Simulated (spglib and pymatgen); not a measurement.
## CeGeIr: a form to analyse

The cell below is in an arbitrary setting: basis, origin, orientation and order of atoms are not standard.

```cif
data_Ce4Ge4Ir4
_chemical_formula_sum 'Ce4 Ge4 Ir4'
_space_group_name_H-M_alt 'P 1'
_space_group_IT_number 1
_cell_length_a 7.09650
_cell_length_b 11.25936
_cell_length_c 10.36263
_cell_angle_alpha 23.022
_cell_angle_beta 46.779
_cell_angle_gamma 50.930
loop_
_space_group_symop_operation_xyz
  'x, y, z'
loop_
_atom_site_label
_atom_site_type_symbol
_atom_site_fract_x
_atom_site_fract_y
_atom_site_fract_z
_atom_site_occupancy
Ce1 Ce 0.83355 0.76404 0.15689 1
Ce2 Ce 0.86559 0.26404 0.15689 1
Ce3 Ce 0.43447 0.76404 0.05597 1
Ce4 Ce 0.46651 0.26404 0.05597 1
Ge1 Ge 0.05709 0.76404 0.77325 1
Ge2 Ge 0.24297 0.26404 0.43961 1
Ge3 Ge 0.89073 0.76404 0.43961 1
Ge4 Ge 0.40933 0.26404 0.77325 1
Ir1 Ir 0.84771 0.26404 0.44594 1
Ir2 Ir 0.02673 0.26404 0.76692 1
Ir3 Ir 0.45235 0.76404 0.76692 1
Ir4 Ir 0.27333 0.76404 0.44594 1
```

Q: Find the space group, the conventional cell and the occupied Wyckoff positions.

A: Orthorhombic, point group mmm, Pearson symbol oP12; the primitive cell holds 12 atoms. Sites, in one of the equivalent choices of origin:

Space group Pnma (No. 62); a = 7.096 Å, b = 4.403 Å, c = 7.551 Å, α = β = γ = 90.00°

```csv
atom,site,symmetry,x,y,z
Ce,4c,.m.,0.4840,0.2500,0.1995
Ge,4c,.m.,0.1761,0.7500,0.0832
Ir,4c,.m.,0.2128,0.2500,0.9105
```

Structure: Materials Project mp-20022, relaxed with DFT. Analysis: spglib and pymatgen, 0.01 Å.
